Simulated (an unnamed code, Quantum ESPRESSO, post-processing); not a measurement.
# blue phosphorene, layer by layer, part 5 of 7

Aim: screening, gap and ionisation potential of blue phosphorene against the number of layers.

Quantum ESPRESSO 7.5; plane-wave DFT, PBE, PseudoDojo norm-conserving pseudopotentials; geometry by the unnamed code with PAW datasets.

So far. Step 7 (Bands along a path, 1 layer: no field): Along this path the valence top lies between K and Γ and the conduction bottom between Γ and M. Step 13 (Electrostatic potential, 2 layers): The slope in the vacuum is 0.100 eV/Å for an applied 0.10 V/Å, as it should be.

## (14) Band structure, 2 layers: no field

File n2.f0.bands.in:

```
&control
  prefix = 'n2.f0.bands'
  outdir = './out'
  pseudo_dir = './pseudo'
  calculation = 'bands'
  tefield = .true.
  dipfield = .true.
/
&system
  ibrav = 0
  nat = 4
  ntyp = 1
  ecutwfc = 36
  ecutrho = 144
  occupations = 'smearing'
  smearing = 'fd'
  degauss = 0.004
  edir = 3
  emaxpos = 0.97
  eopreg = 0.04
  eamp = 0.0
  nbnd = 14
/
&electrons
  conv_thr = 1e-07
  mixing_beta = 0.4
  electron_maxstep = 120
  mixing_mode = 'local-TF'
/
ATOMIC_SPECIES
  P   30.9738  P.dojo-sr-pbe-0.4.1-standard.upf
CELL_PARAMETERS angstrom
  3.25018040598248 -0.00000000000000 0.00000000000000
  -1.62509020299124 2.81473879846324 -0.00000000000000
  0.00000000000000 -0.00000000000000 22.78000000000000
ATOMIC_POSITIONS crystal
  P   0.666666666667 0.333333333333 0.359262689481
  P   0.333333333333 0.666666666667 0.413981101295
  P   0.333333333333 0.666666666667 0.586018900481
  P   0.666666666667 0.333333333333 0.640737308743
K_POINTS crystal_b
4
  0.0000000000 0.0000000000 0.0000000000 12
  0.5000000000 0.0000000000 0.0000000000 12
  0.3333333333 0.3333333333 0.0000000000 12
  0.0000000000 0.0000000000 0.0000000000 1
```

Launch:

```sh
$ cp -r out/n2.f0.save out/n2.f0.bands.save
$ cp out/n2.f0.xml out/n2.f0.bands.xml
$ OMP_NUM_THREADS=1 mpirun -n 2 pw.x -nk 2 -in n2.f0.bands.in > n2.f0.bands.out
```

What it wrote:

```text
[banner, memory and clock lines left out]
Program PWSCF v.7.5 starts

          URL

     Presently no symmetry can be used with electric field

     Atomic positions and unit cell read from directory:
     ./out/n2.f0.bands.save/

     G-vector sticks info

     bravais-lattice index     =            0
     lattice parameter (alat)  =       6.1420  a.u.
     unit-cell volume          =    1406.3580 (a.u.)^3
     number of atoms/cell      =            4
     number of atomic types    =            1
     number of electrons       =        20.00
     number of Kohn-Sham states=           14
     kinetic-energy cutoff     =      36.0000  Ry
     charge density cutoff     =     144.0000  Ry
     Exchange-correlation= PBE
                           (   1   4   3   4   0   0   0)

     celldm(1)=   6.141951  celldm(2)=   0.000000  celldm(3)=   0.000000
     celldm(4)=   0.000000  celldm(5)=   0.000000  celldm(6)=   0.000000

     crystal axes: (cart. coord. in units of alat)
               a(1) = (   1.000000  -0.000000   0.000000 )
               a(2) = (  -0.500000   0.866025  -0.000000 )
               a(3) = (   0.000000  -0.000000   7.008842 )

     reciprocal axes: (cart. coord. in units 2 pi/alat)
               b(1) = (  1.000000  0.577350  0.000000 )
               b(2) = (  0.000000  1.154701  0.000000 )
               b(3) = (  0.000000  0.000000  0.142677 )

     PseudoPot. # 1 for P  read from file:
     ./pseudo/P.dojo-sr-pbe-0.4.1-standard.upf
     Pseudo is Norm-conserving + core correction, Zval =  5.0
     Generated using ONCVPSP code by D. R. Hamann
     Using radial grid of 1298 points,  6 beta functions with:
                l(1) =   0
                l(2) =   0
                l(3) =   1
                l(4) =   1
                l(5) =   2
                l(6) =   2

     atomic species   valence    mass     pseudopotential
     P                 5.00    30.97380     P ( 1.00)

     No symmetry found

   Cartesian axes

     site n.     atom                  positions (alat units)
         1        P      tau(   1) = (   0.5000000   0.2886751   2.5180153  )
         2        P      tau(   2) = (  -0.0000000   0.5773503   2.9015280  )
         3        P      tau(   3) = (  -0.0000000   0.5773503   4.1073137  )
         4        P      tau(   4) = (   0.5000000   0.2886751   4.4908264  )

     number of k points=    37  Fermi-Dirac smearing, width (Ry)=  0.0040
                       cart. coord. in units 2pi/alat
        k(    1) = (   0.0000000   0.0000000   0.0000000), wk =   0.0540541
        k(    2) = (   0.0416667   0.0240563   0.0000000), wk =   0.0540541
        k(    3) = (   0.0833333   0.0481125   0.0000000), wk =   0.0540541
        k(    4) = (   0.1250000   0.0721688   0.0000000), wk =   0.0540541
        k(    5) = (   0.1666667   0.0962250   0.0000000), wk =   0.0540541
        k(    6) = (   0.2083333   0.1202813   0.0000000), wk =   0.0540541
        k(    7) = (   0.2500000   0.1443376   0.0000000), wk =   0.0540541
        k(    8) = (   0.2916667   0.1683938   0.0000000), wk =   0.0540541
        k(    9) = (   0.3333333   0.1924501   0.0000000), wk =   0.0540541
        k(   10) = (   0.3750000   0.2165064   0.0000000), wk =   0.0540541
        k(   11) = (   0.4166667   0.2405626   0.0000000), wk =   0.0540541
        k(   12) = (   0.4583333   0.2646189   0.0000000), wk =   0.0540541
        k(   13) = (   0.5000000   0.2886751   0.0000000), wk =   0.0540541
        k(   14) = (   0.4861111   0.3127314   0.0000000), wk =   0.0540541
        k(   15) = (   0.4722222   0.3367877   0.0000000), wk =   0.0540541
        k(   16) = (   0.4583333   0.3608439   0.0000000), wk =   0.0540541
        k(   17) = (   0.4444444   0.3849002   0.0000000), wk =   0.0540541
        k(   18) = (   0.4305556   0.4089564   0.0000000), wk =   0.0540541
        k(   19) = (   0.4166667   0.4330127   0.0000000), wk =   0.0540541
        k(   20) = (   0.4027778   0.4570690   0.0000000), wk =   0.0540541
        k(   21) = (   0.3888889   0.4811252   0.0000000), wk =   0.0540541
        k(   22) = (   0.3750000   0.5051815   0.0000000), wk =   0.0540541
        k(   23) = (   0.3611111   0.5292377   0.0000000), wk =   0.0540541
        k(   24) = (   0.3472222   0.5532940   0.0000000), wk =   0.0540541
        k(   25) = (   0.3333333   0.5773503   0.0000000), wk =   0.0540541
        k(   26) = (   0.3055556   0.5292377   0.0000000), wk =   0.0540541
        k(   27) = (   0.2777778   0.4811252   0.0000000), wk =   0.0540541
        k(   28) = (   0.2500000   0.4330127   0.0000000), wk =   0.0540541
        k(   29) = (   0.2222222   0.3849002   0.0000000), wk =   0.0540541
        k(   30) = (   0.1944444   0.3367877   0.0000000), wk =   0.0540541
        k(   31) = (   0.1666667   0.2886751   0.0000000), wk =   0.0540541
        k(   32) = (   0.1388889   0.2405626   0.0000000), wk =   0.0540541
        k(   33) = (   0.1111111   0.1924501   0.0000000), wk =   0.0540541
        k(   34) = (   0.0833333   0.1443376   0.0000000), wk =   0.0540541
        k(   35) = (   0.0555556   0.0962250   0.0000000), wk =   0.0540541
        k(   36) = (   0.0277778   0.0481125   0.0000000), wk =   0.0540541
        k(   37) = (   0.0000000   0.0000000   0.0000000), wk =   0.0540541

     Dense  grid:    41055 G-vectors     FFT dimensions: (  24,  24, 180)

     The potential is recalculated from file :
     ./out/n2.f0.bands.save/charge-density

     Adding external electric field

     Computed dipole along edir(3) :
        Dipole               -0.0000 Ry au,         -0.0001 Debye
        Dipole field         -0.0000 Ry au,

        Potential amp.        0.0000 Ry
        Total length         41.3260 bohr

     Starting wfcs are   16 randomized atomic wfcs

     Band Structure Calculation
     Davidson diagonalization with overlap

     ethr =  5.00E-10,  avg # of iterations = 45.4

     End of band structure calculation

          k = 0.0000 0.0000 0.0000 (  5117 PWs)   bands (ev):

   -15.8913 -15.8695  -8.2850  -7.9910  -2.5616  -1.6552  -1.6552  -1.6450
    -1.6450  -1.6287   2.3600   2.3600   2.3672   2.3897

          k = 0.0417 0.0241 0.0000 (  5109 PWs)   bands (ev):

   -15.8626 -15.8408  -8.2639  -7.9708  -2.5430  -1.9189  -1.9086  -1.7252
    -1.7148  -1.6110   2.2767   2.3140   2.4482   2.4788

          k = 0.0833 0.0481 0.0000 (  5092 PWs)   bands (ev):

   -15.7769 -15.7551  -8.2022  -7.9123  -2.5805  -2.5452  -2.4679  -1.9137
    -1.9030  -1.5670   2.0452   2.0920   2.6844   2.7184

          k = 0.1250 0.0722 0.0000 (  5076 PWs)   bands (ev):

   -15.6344 -15.6127  -8.1064  -7.8228  -3.3720  -3.3425  -2.3924  -2.1757
    -2.1646  -1.5007   1.7146   1.7766   3.0016   3.0428

          k = 0.1667 0.0962 0.0000 (  5096 PWs)   bands (ev):

   -15.4360 -15.4142  -7.9916  -7.7206  -4.2127  -4.1708  -2.4685  -2.4570
    -2.2796  -1.4249   1.3349   1.4198   3.3227   3.3759

          k = 0.2083 0.1203 0.0000 (  5108 PWs)   bands (ev):

   -15.1828 -15.1611  -7.8945  -7.6500  -5.0022  -4.9346  -2.7621  -2.7503
    -2.1592  -1.3629   0.9484   1.0684   3.5806   3.6509

          k = 0.2500 0.1443 0.0000 (  5108 PWs)   bands (ev):

   -14.8767 -14.8551  -7.9035  -7.7149  -5.6265  -5.5052  -3.0375  -3.0255
    -2.0626  -1.3550   0.5953   0.7690   3.2853   3.6072

          k = 0.2917 0.1684 0.0000 (  5116 PWs)   bands (ev):

   -14.5209 -14.4993  -8.1610  -8.0486  -5.9302  -5.7357  -3.2828  -3.2706
    -2.0407  -1.4530   0.3242   0.5668   2.7334   3.1269

          k = 0.3333 0.1925 0.0000 (  5150 PWs)   bands (ev):

   -14.1210 -14.0994  -8.6803  -8.6174  -5.8926  -5.6528  -3.4905  -3.4781
    -2.1507  -1.6858   0.1850   0.4772   2.2624   2.7241

          k = 0.3750 0.2165 0.0000 (  5150 PWs)   bands (ev):

   -13.6877 -13.6662  -9.3123  -9.2704  -5.6587  -5.4033  -3.6559  -3.6434
    -2.4048  -2.0257   0.1822   0.4627   1.9042   2.4453

          k = 0.4167 0.2406 0.0000 (  5144 PWs)   bands (ev):

   -13.2456 -13.2241  -9.9332  -9.9001  -5.3496  -5.0926  -3.7758  -3.7632
    -2.7431  -2.4063   0.2561   0.4701   1.6695   2.2955

          k = 0.4583 0.2646 0.0000 (  5134 PWs)   bands (ev):

   -12.8593 -12.8379 -10.4373 -10.4077  -5.0627  -4.8105  -3.8484  -3.8358
    -3.0587  -2.7355   0.3308   0.4731   1.5496   2.2411

          k = 0.5000 0.2887 0.0000 (  5144 PWs)   bands (ev):

   -12.6855 -12.6642 -10.6517 -10.6230  -4.9344  -4.6861  -3.8727  -3.8601
    -3.1986  -2.8766   0.3597   0.4728   1.5162   2.2312

          k = 0.4861 0.3127 0.0000 (  5140 PWs)   bands (ev):

   -12.6757 -12.6544 -10.6498 -10.6211  -4.9435  -4.7040  -3.9350  -3.9116
    -3.1949  -2.8734   0.4569   0.5702   1.5102   2.2135

          k = 0.4722 0.3368 0.0000 (  5146 PWs)   bands (ev):

   -12.6465 -12.6251 -10.6445 -10.6159  -4.9822  -4.7752  -4.0896  -4.0293
    -3.1845  -2.8644   0.7275   0.8432   1.4902   2.1580

          k = 0.4583 0.3608 0.0000 (  5136 PWs)   bands (ev):

   -12.5977 -12.5763 -10.6374 -10.6089  -5.0873  -4.9415  -4.2548  -4.1283
    -3.1692  -2.8510   1.1247   1.2483   1.4496   2.0592

          k = 0.4444 0.3849 0.0000 (  5132 PWs)   bands (ev):

   -12.5295 -12.5080 -10.6310 -10.6027  -5.2974  -5.2111  -4.3483  -4.1580
    -3.1511  -2.8356   1.3774   1.6010   1.7413   1.9137

          k = 0.4306 0.4090 0.0000 (  5124 PWs)   bands (ev):

   -12.4419 -12.4203 -10.6292 -10.6012  -5.5924  -5.5393  -4.3574  -4.1301
    -3.1333  -2.8212   1.2665   1.7260   2.1117   2.2856

          k = 0.4167 0.4330 0.0000 (  5122 PWs)   bands (ev):

   -12.3350 -12.3133 -10.6375 -10.6099  -5.9190  -5.8814  -4.3114  -4.0653
    -3.1200  -2.8122   1.1147   1.5100   2.6149   2.8479

          k = 0.4028 0.4571 0.0000 (  5144 PWs)   bands (ev):

   -12.2090 -12.1872 -10.6628 -10.6357  -6.2379  -6.2076  -4.2311  -3.9748
    -3.1169  -2.8146   0.9341   1.2844   3.0391   3.0625

          k = 0.3889 0.4811 0.0000 (  5142 PWs)   bands (ev):

   -12.0641 -12.0420 -10.7134 -10.6869  -6.5237  -6.4969  -4.1270  -3.8642
    -3.1311  -2.8351   0.7458   1.0693   3.0751   3.4039

          k = 0.3750 0.5052 0.0000 (  5128 PWs)   bands (ev):

   -11.9003 -11.8779 -10.7978 -10.7719  -6.7584  -6.7334  -4.0047  -3.7368
    -3.1701  -2.8814   0.5732   0.8829   3.1517   3.6177

          k = 0.3611 0.5292 0.0000 (  5134 PWs)   bands (ev):

   -11.7181 -11.6953 -10.9225 -10.8973  -6.9301  -6.9058  -3.8688  -3.5958
    -3.2401  -2.9594   0.4363   0.7404   3.2606   3.7055

          k = 0.3472 0.5533 0.0000 (  5128 PWs)   bands (ev):

   -11.5177 -11.4944 -11.0902 -11.0659  -7.0325  -7.0085  -3.7281  -3.4480
    -3.3395  -3.0686   0.3496   0.6522   3.3934   3.6808

          k = 0.3333 0.5774 0.0000 (  5124 PWs)   bands (ev):

   -11.3095 -11.2886 -11.2832 -11.2674  -7.0657  -7.0417  -3.6372  -3.4168
    -3.3463  -3.1577   0.3202   0.6227   3.5136   3.5924

          k = 0.3056 0.5292 0.0000 (  5134 PWs)   bands (ev):

   -11.8107 -11.7879 -10.8109 -10.7855  -6.9475  -6.9236  -3.9480  -3.6748
    -3.1518  -2.8697   0.4312   0.7319   3.1263   3.8928

          k = 0.2778 0.4811 0.0000 (  5154 PWs)   bands (ev):

   -12.3904 -12.3684 -10.2600 -10.2315  -6.6364  -6.6128  -4.4213  -4.1528
    -2.7864  -2.4811   0.7298   1.0232   2.6285   3.3959

          k = 0.2500 0.4330 0.0000 (  5156 PWs)   bands (ev):

   -12.9826 -12.9608  -9.6578  -9.6235  -6.1879  -6.1649  -4.9069  -4.6418
    -2.4369  -2.0921   1.1593   1.4390   2.1854   2.9209

          k = 0.2222 0.3849 0.0000 (  5150 PWs)   bands (ev):

   -13.5516 -13.5299  -9.0292  -8.9826  -5.6413  -5.6194  -5.3374  -5.0812
    -2.1572  -1.7438   1.6563   1.8838   1.9222   2.5335

          k = 0.1944 0.3368 0.0000 (  5150 PWs)   bands (ev):

   -14.0765 -14.0550  -8.4328  -8.3576  -5.6318  -5.4006  -5.0258  -5.0053
    -1.9987  -1.4825   1.7200   2.1998   2.2410   2.4293

          k = 0.1667 0.2887 0.0000 (  5130 PWs)   bands (ev):

   -14.5451 -14.5235  -7.9976  -7.8611  -5.6503  -5.4775  -4.3682  -4.3494
    -1.9793  -1.3425   1.7382   2.1136   2.6115   2.7696

          k = 0.1389 0.2406 0.0000 (  5106 PWs)   bands (ev):

   -14.9497 -14.9281  -7.8525  -7.6398  -5.2619  -5.1631  -3.6982  -3.6814
    -2.0654  -1.3203   1.8369   2.0714   2.7715   2.8660

          k = 0.1111 0.1925 0.0000 (  5106 PWs)   bands (ev):

   -15.2855 -15.2638  -7.9204  -7.6619  -4.5496  -4.4952  -3.0536  -3.0388
    -2.2016  -1.3768   1.9509   2.0877   2.7138   2.7757

          k = 0.0833 0.1443 0.0000 (  5096 PWs)   bands (ev):

   -15.5492 -15.5274  -8.0535  -7.7744  -3.6807  -3.6465  -2.4821  -2.4687
    -2.3413  -1.4647   2.0671   2.1476   2.5861   2.6347

          k = 0.0556 0.0962 0.0000 (  5089 PWs)   bands (ev):

   -15.7388 -15.7171  -8.1757  -7.8873  -2.7819  -2.7554  -2.4545  -2.0332
    -2.0221  -1.5483   2.1941   2.2442   2.4677   2.5105

          k = 0.0278 0.0481 0.0000 (  5091 PWs)   bands (ev):

   -15.8531 -15.8313  -8.2569  -7.9641  -2.5370  -1.9969  -1.9861  -1.7509
    -1.7405  -1.6059   2.3103   2.3448   2.3891   2.4286

          k = 0.0000 0.0000 0.0000 (  5117 PWs)   bands (ev):

   -15.8913 -15.8695  -8.2850  -7.9910  -2.5616  -1.6552  -1.6552  -1.6450
    -1.6450  -1.6287   2.3600   2.3600   2.3675   2.3897

     XML data file, pseudopotentials, collected wavefunctions

```

Numbers from this step:

- dipole along the normal: -2.08e-5 e·Å
- conduction bottom, on the run's zero: 0.1822 eV
- gap by band count: 1.503 eV

Band numbers count within the set of bands kept for display. The electronic bands at the labelled points (eV, zero at the highest filled level of the SCF mesh; v1 is the highest filled band, c1 the lowest empty one):

```csv
point,v4,v3,v2,v1,c1,c2,c3,c4
Γ,-0.31,-0.30,-0.30,-0.29,3.70,3.70,3.71,3.73
halfway,-1.70,-1.68,-0.72,-0.01,1.94,2.11,4.63,4.95
M,-2.53,-2.52,-1.86,-1.54,1.70,1.81,2.86,3.57
halfway,-2.97,-2.72,-1.78,-1.47,2.46,2.85,3.96,4.19
K,-2.30,-2.08,-2.01,-1.82,1.66,1.96,4.85,4.93
halfway,-3.03,-3.01,-0.64,0.00,3.08,3.45,3.95,4.11
Γ,-0.31,-0.30,-0.30,-0.29,3.70,3.70,3.71,3.73
```

Along this path the valence top lies between K and Γ and the conduction bottom between Γ and M.

## (15) Polarisability from the dipole between 0 and 0.1 V/A, 2 layers

Numbers from this step:

```
polarisability a cell      : 5.511 Å³
sheet polarisability 4πα/A : 7.570 Å
```

Table of change of the potential energy, second field less first by z:

z (Å), change of the potential energy, second field less first (eV) and a bar from the least value:
```
      0.0     -0.380 #######
      0.5     -0.710 
      1.0     -0.660 #
      1.5     -0.610 ##
      2.0     -0.560 ###
      2.5     -0.510 ####
      3.0     -0.460 #####
      3.5     -0.410 ######
      4.0     -0.360 ########
      4.5     -0.311 #########
      5.0     -0.261 ##########
      5.5     -0.212 ###########
      6.0     -0.166 ############
      6.5     -0.125 #############
      7.0     -0.094 #############
      7.5     -0.077 ##############
      8.0     -0.071 ##############
      8.5     -0.068 ##############
      9.0     -0.069 ##############
      9.5     -0.068 ##############
     10.0     -0.063 ##############
     10.5     -0.051 ##############
     11.0     -0.025 ###############
     11.5      0.007 ###############
     12.0      0.038 ################
     12.5      0.057 #################
     13.0      0.065 #################
     13.5      0.068 #################
     14.0      0.068 #################
     14.5      0.068 #################
     15.0      0.072 #################
     15.5      0.082 #################
     16.0      0.105 ##################
     16.5      0.142 ##################
     17.0      0.186 ###################
     17.5      0.234 ####################
     18.0      0.283 #####################
     18.5      0.333 ######################
     19.0      0.383 ########################
     19.5      0.433 #########################
     20.0      0.483 ##########################
     20.5      0.533 ###########################
     21.0      0.583 ############################
     21.5      0.633 #############################
     22.0      0.683 ##############################
     22.5      0.059 #################
```

[end of part 5 of 7]

[Logs are printed without paths, hosts, clocks, repeated set-up lines and the standing remarks that a program may print on its own settings, such as how far it seeks lower states.]

[Hosts, paths, dates, database ids (printed as entryN), source tags and the programs' standing remarks are cut or masked in the printed files.]

[Maps of the electrostatic potential energy from the unnamed code leave out the sawtooth potential of an applied field or a dipole correction, so their vacuum need not be flat; planar profiles and work functions include it.]
